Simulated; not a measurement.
## AgS (built on the sites of a database entry of CuO): the cell at rest: bringing the structure to rest

DFT LDA, scalar-relativistic, plane waves, PAW.

The structure was built from a prototype and need not be the compound's stable phase.

The structure is cubic, space group Fm-3m (No. 225). The conventional cell has a = 5.122 Å, b = 5.122 Å, c = 5.122 Å, α = 90.00°, β = 90.00°, γ = 90.00°. Nearest to Ag lie 6 S at 2.56 Å. Nearest to S lie 6 Ag at 2.56 Å. Farther neighbours and most contacts between anions are not listed.

Step by step:

```tsv
step	energy less that of the first step (eV)	largest force component (eV/Å)	pressure (GPa)	volume (Å³)
1	0.0000	0.0000	0.39	33.60
2	-0.0001	0.0000	-0.02	33.72
3*	-0.0001	0.0000	-0.02	33.72
```

Relaxation steps marked * repeat the geometry before them on a plane-wave basis chosen anew for their cell, so energy and pressure can jump there.

Forces are held to the 48 operations that the run works with; a distortion that breaks them can't arise in this run.

```tsv
conventional cell, symmetrised	before	after	change
a (Å)	5.122	5.128	+0.1 %
b (Å)	5.122	5.128	+0.1 %
c (Å)	5.122	5.128	+0.1 %
volume (Å³/atom)	16.80	16.86	+0.4 %
```

Final coordinates:

```
Ag S
1.0
     0.00000    2.56419    2.56419
     2.56419    0.00000    2.56419
     2.56419    2.56419    0.00000
Ag S
1 1
Cartesian
  0.0000 0.0000 0.0000
  2.5642 2.5642 2.5642
```

This step gave:

```yaml
pressure: -0.02274 GPa
volume_per_atom: 16.86 Å³
```

Valence density in the ac plane of the conventional cell at fractional y = 0.000, with atoms of Ag and S within 0.2 Å of it. It is the smooth field of the valence electrons, not physical close to the nuclei.

Ten steps, logarithmic in the rise over the least value, from '0' (0 e/Å³) to '9' (18 e/Å³), each cell a mean:
```
98422333331369
75211333321146
32100122210013
21000122100011
32101245310123
33212588631233
13323799852233
33313699842233
33211467521133
22100133210012
21000112100012
53101233210124
86312333321258
98522331332379
```
Columns run along a (5.1 Å), rows up along c (5.1 Å), edges of the conventional cell, whose origin can differ from the input's. Atoms in or near the plane, at fractional coordinates: Ag at (0.00, 0.00), Ag at (0.50, 0.50), S at (0.50, 0.00), S at (0.00, 0.50).

Electrostatic potential energy in the ac plane of the conventional cell at fractional y = 0.000, with atoms of Ag and S within 0.2 Å of it. With pseudopotentials it is smooth inside the atoms' cores, unlike the true potential.

Ten even steps from '0' (-29 eV) to '9' (15 eV), each cell a mean:
```
01588311169730
24799632489853
78999987899987
89999988999999
57999755689986
02798411269841
20587200158721
11697300158831
24898532479963
78999877899998
89999998999998
56899865799975
12698410279841
01587212058720
```
Columns run along a (5.1 Å; values clipped at the 3rd and 97th percentile), rows up along c (5.1 Å), edges of the conventional cell, whose origin can differ from the input's. Atoms in or near the plane, at fractional coordinates: Ag at (0.00, 0.00), Ag at (0.50, 0.50), S at (0.50, 0.00), S at (0.00, 0.50).

ELF in the ac plane of the conventional cell at fractional y = 0.000, with atoms of Ag and S within 0.2 Å of it. It is the smooth field of the valence electrons, not physical close to the nuclei.

Ten even steps from '0' (0.11) to '9' (0.81), each cell a mean:
```
86328942894158
54116999982135
21002688740011
43100122100024
99610133210489
69931467521798
06942589732892
28941588632894
99821355411699
87400112100268
21000244310012
32104899961013
75217986993146
97328920694258
```
Columns run along a (5.1 Å), rows up along c (5.1 Å), edges of the conventional cell, whose origin can differ from the input's. Atoms in or near the plane, at fractional coordinates: Ag at (0.00, 0.00), Ag at (0.50, 0.50), S at (0.50, 0.00), S at (0.00, 0.50).

Q: Write an input that reproduces this.

The system, level and task follow from the heading and the kind of results. Meshes, cutoffs and thresholds can't be read from the results; these are the ones that the run used.

input.yaml reads:

```yaml
crystal:
  lattice:
    - [0.0, 2.5611227555, 2.5611227555]
    - [2.5611227555, 0.0, 2.5611227555]
    - [2.5611227555, 2.5611227555, 0.0]
  atoms:
    - { symbol: Ag, position: [0.0, 0.0, 0.0] }
    - { symbol: S, position: [0.5, 0.5, 0.5] }
kpoints:
  mp_grid: { grid: [12, 12, 12] }
hamiltonian:
  xc: lda
scf:
  occupations: { method: gaussian, width: 0.1 }
output:
  forces: true
  stress: true
  eigenvalues: true
  write_density: true
  write_potential: true
  elf: true
  volumetric_format: npy
relax:
  adjacent_minimum: "off"
  f_tol: 0.005
  max_steps: 80
  cell: { stress_tol: 0.05 }
```

Command:

```sh
$ dft run input.yaml --threads 8 --pin off --max-ram 14336MiB --backend cpu --events-out ev --progress --plain --runs-dir out
```

Measured cost of this study's runs, whether or not they are used above (LDA, AgS, 2 atoms, cutoff 420 eV), all on 8 threads of Arm Neoverse V2, shared host:

| run | k-mesh | runs | wall time |
| --- | --- | --- | --- |
| SCF | 6×6×6 | 1 | 0.28 s |
| cell relaxation | 8×8×8 | 1 | 1.1 s |
| cell relaxation | 12×12×12 | 2 | 1.1 to 1.2 s each |

[Logs are printed without paths, hosts, clocks, repeated set-up lines and the standing remarks that a program may print on its own settings, such as how far it seeks lower states.]

[Hosts, paths, dates, database ids (printed as entryN), source tags and the programs' standing remarks are cut or masked in the printed files.]
